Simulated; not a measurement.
A self-consistent single point of KCl (Cm, 2 atoms in the cell) with the unnamed code.

Level of theory: PBE (plane waves, PAW; the unnamed code).

```yaml
crystal:
  lattice:
    - [0.00000, 3.14187, 3.14187]
    - [3.14187, 0.00000, 3.14187]
    - [3.14187, 3.14187, 0.00000]
  atoms:
    - { symbol: K, position: [0.99766, 0.99609, 0.00316] }
    - { symbol: Cl, position: [0.50234, 0.50391, 0.49684] }
```

Reference input (self-consistent single point, DFT, HSE06, plane waves, default PAW files made with PBE): basis.ecutwfc = 420 eV; kpoints.mp_grid.grid = 5 5 5; kpoints.mp_grid.shift = 0.5 0.5 0.5; hamiltonian.xc = hse06; hamiltonian.pseudopotentials = {kind: paw} (the program's default PAW files); scf.occupations.method = fixed. This run's input differs from it in these lines:

Input for the unnamed code:
```diff
@@ -15,3 +15,3 @@
 hamiltonian:
-  xc: hse06
+  xc: pbe
   pseudopotentials:
```

The program printed (abridged):

```
SCF iter   1: F=—  HF=-2621.217802 eV  |F-HF|=—  |Δ(HF+E_count)|=         —  Δρ=1.91e-4  dr2=1.16e-5  ethr=1.77e-3  ⟨swp⟩=4.9  Hψ=4112  notcnv=0  defer=118
all-band conjugate gradients solve this SCF's bands
preconditioner: auto → none
SCF iter   2: F=—  HF=-2621.217639 eV  |F-HF|=—  |Δ(HF+E_count)|=   1.63e-4  Δρ=2.17e-4  dr2=4.32e-5  ethr=7.27e-8  ⟨swp⟩=3.5  Hψ=2381  notcnv=0  defer=125
SCF iter   3: F=—  HF=-2621.217628 eV  |F-HF|=—  |Δ(HF+E_count)|=   1.06e-5  Δρ=8.43e-5  dr2=5.01e-6  ethr=7.27e-8  ⟨swp⟩=2.0  Hψ=1197  notcnv=0  defer=126
SCF iter   4: F=—  HF=-2621.217630 eV  |F-HF|=—  |Δ(HF+E_count)|=   1.95e-6  Δρ=3.89e-5  dr2=1.23e-6  ethr=3.13e-8  ⟨swp⟩=2.0  Hψ=1197  notcnv=0  defer=126
SCF iter   5: F=—  HF=-2621.217630 eV  |F-HF|=—  |Δ(HF+E_count)|=   2.83e-7  Δρ=1.66e-5  dr2=2.24e-7  ethr=7.67e-9  ⟨swp⟩=2.0  Hψ=904  notcnv=0  defer=126
SCF iter   6: F=-2621.217630 eV  HF=-2621.217630 eV  |F-HF|=2.45e-8  |Δ(HF+E_count)|=   6.35e-8  Δρ=6.18e-6  dr2=3.06e-8  ethr=6.25e-10  ⟨swp⟩=8.1  Hψ=4252  notcnv=0
SCF 1 converged in 6 iterations: F = -2621.217630 eV  dr2 = 3.06e-8
Free energy (F): -2621.217630 eV
Internal energy: -2621.217630 eV  (E = F + TS)
E sigma→0 (E₀):  -2621.217630 eV
Fermi energy:    0.848789 eV
--- Forces (eV/Å), atoms counted from 1 ---
  atom   1  K      0.00633628    -0.00698921     0.05327155
  atom   2  Cl    -0.00634677     0.00698783    -0.05326627
--- Stress (GPa, compression-positive) ---
        0.840312       0.000016      -0.001313
        0.000016       0.840442       0.001149
       -0.001313       0.001149       0.880796
  P = ⅓ Tr σ = 0.8539 GPa (8.539 kbar)
  The stress holds the Pulay correction. Without it, at fixed plane waves, as pw.x and ABINIT print it: P = 0.8525 GPa
```

The run converged in 6 iterations. Against the reference run the pressure goes from 0.55 to 0.85 GPa, the largest force stays at 0.054 eV/Å and the gap on the mesh goes from 6.800 to 5.484 eV.

The starting cell comes from a database of computed structures (which also holds hypothetical and non-ambient phases and stackings), without a prior relaxation at this level. Its atoms were displaced at random from the sites of space group no. 225. The unnamed code's pressure includes its estimate of the finite-basis (Pulay) stress. The shifted mesh does not hold Γ, so a gap read on it misses any band edge there.
